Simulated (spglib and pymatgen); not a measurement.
## LaGaO3: a form to analyse

Space group R-3c, hexagonal axes (No. 167); a = b = 5.5948 Å, c = 13.4604 Å, α = β = 90.00°, γ = 120.00°

```json
[
 {"atom": "La", "site": "6a", "symmetry": "32", "x": "0.0000", "y": "0.0000", "z": "0.2500"},
 {"atom": "Ga", "site": "6b", "symmetry": "-3.", "x": "0.0000", "y": "0.0000", "z": "0.0000"},
 {"atom": "O", "site": "18e", "symmetry": ".2", "x": "0.4309", "y": "0.4309", "z": "0.2500"}
]
```

**Question.** Compute the powder pattern for Cu Kα1 radiation (λ = 1.54056 Å).

**Answer.** Simulated powder pattern, Cu Kα1, λ = 1.54056 Å (kinematic, ideal powder, no thermal factors, no anomalous dispersion; the 30 strongest lines at most, above 1 %, up to 2θ = 90°):

| 2θ (°) | d (Å) | I/Imax (%) | hkl |
|---|---|---|---|
| 22.59 | 3.932 | 13 | (0 1 -1 2) |
| 31.97 | 2.797 | 97 | (1 1 -2 0) |
| 32.36 | 2.764 | 100 | (1 0 -1 4) |
| 37.87 | 2.374 | 2.4 | (1 1 -2 3) |
| 39.50 | 2.279 | 15 | (2 0 -2 2) |
| 40.16 | 2.243 | 5.7 | (0006) |
| 46.13 | 1.966 | 58 | (0 2 -2 4) |
| 51.69 | 1.767 | 3.9 | (1 2 -3 2) |
| 52.22 | 1.750 | 2.6 | (1 1 -2 6) |
| 56.97 | 1.615 | 24 | (3 0 -3 0) |
| 57.22 | 1.609 | 41 | (2 1 -3 4) |
| 57.98 | 1.589 | 19 | (0 1 -1 8) |
| 66.83 | 1.399 | 16 | (2 2 -4 0) |
| 67.75 | 1.382 | 17 | (2 0 -2 8) |
| 71.54 | 1.318 | 1.1 | (3 1 -4 2) |
| 71.98 | 1.311 | 2.4 | (3 0 -3 6)+(0 3 -3 6) |
| 76.23 | 1.248 | 16 | (1 3 -4 4) |
| 76.88 | 1.239 | 17 | (1 2 -3 8) |
| 80.93 | 1.187 | 2.2 | (2 2 -4 6) |
| 81.79 | 1.177 | 1.5 | (0 2 -2 10) |
| 85.04 | 1.140 | 7.7 | (4 0 -4 4) |
| 86.74 | 1.122 | 3.1 | (0 0 0 12) |
| 89.23 | 1.097 | 1.8 | (2 3 -5 2) |

Structure: Materials Project mp-3336, relaxed with DFT. By spglib and pymatgen, symprec 0.01 Å.
